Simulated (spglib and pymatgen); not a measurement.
## Tb3InN in Pm-3m

Space group Pm-3m (No. 221); a = 4.8258 Å, b = 4.8258 Å, c = 4.8258 Å, α = 90.00°, β = 90.00°, γ = 90.00°

| atom | site | symmetry | x | y | z |
|---|---|---|---|---|---|
| Tb | 3c | 4/mm.m | 0.0000 | 0.5000 | 0.5000 |
| In | 1a | m-3m | 0.0000 | 0.0000 | 0.0000 |
| N | 1b | m-3m | 0.5000 | 0.5000 | 0.5000 |

How many optical modes are there at Γ, of which symmetry, and which show in IR and Raman spectra?

Point group m-3m, 5 atoms in the primitive cell, 15 modes. Γ = 4T1u + T2u. Acoustic: T1u. IR active: 3T1u. Raman active: none. Silent: T2u. (Labels as in phonopy's character tables, standard setting.)

The structure is the DFT-relaxed one (GGA, GGA+U or r2SCAN) of Materials Project entry mp-19769. Worked out with spglib and pymatgen to 0.01 Å.
